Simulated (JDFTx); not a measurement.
Ti2Cd(001) slab cut from bulk Ti2Cd (space group I4/mmm, indices of the conventional cell, lattice of the Materials Project entry mp-30501, not re-optimised): 6 atoms in 6 planes, a 1x1 cell of 8.11 Å² (|a| = 2.848, |b| = 2.848 Å), 11.5 Å between the outermost planes, Ti outermost, slab composition Ti4Cd2, cell height 27.5 Å, 8×8×1 k mesh, Fermi smearing 0.01 Ha, no spin polarisation. Whether this polymorph is the ambient one wasn't checked. Neither spin polarisation nor a larger cell was tried.

All numbers are PBE, GBRV ultrasoft potentials, plane waves to 20/100 Ha results from JDFTx (a modified build), not measurements. Vacuum. The outer atoms relax from bulk positions, keeping the cell's symmetry; the lattice is not PBE's own optimum in this code, and that strain can shift the moves by a few hundredths of an ångström. Input:

```
lattice \
  5.3814864687 0.0000000000 0.0000000000 \
  0.0000000000 5.3814864687 0.0000000000 \
  0.0000000000 0.0000000000 51.9674684272
coords-type Lattice
ion Cd 0.5000000000 0.5000000000 -0.1225004550 0
ion Cd 0.0000000000 0.0000000000 0.1225004550 0
ion Ti 0.0000000000 0.0000000000 -0.2094218770 1
ion Ti 0.0000000000 0.0000000000 -0.0355790320 0
ion Ti 0.5000000000 0.5000000000 0.0355790320 0
ion Ti 0.5000000000 0.5000000000 0.2094218770 1
ion-species pseudo/cd_pbe_v1.upf
ion-species pseudo/ti_pbe_v1.4.upf
elec-cutoff 20 100
elec-ex-corr gga-PBE
coulomb-interaction Slab 001
coulomb-truncation-embed 0 0 0
kpoint-folding 8 8 1
elec-smearing Fermi 0.01
lcao-params 10
elec-n-bands 48
electronic-scf nIterations 100 energyDiffThreshold 1e-07
ionic-minimize nIterations 10 energyDiffThreshold 1e-5 knormThreshold 4e-4
dump-name vac.$VAR
dump End State Ecomponents EigStats BandEigs Forces ElecDensity IonicPositions Fillings Kpoints Dtot
```

**Question.** How far do the free atoms of the upper face move along the normal, and how much energy is released?

**Answer.** Ti (atom 6) -0.14 Å (positive: outward). The free energy falls by 0.044 eV per cell, 44 mJ/m².
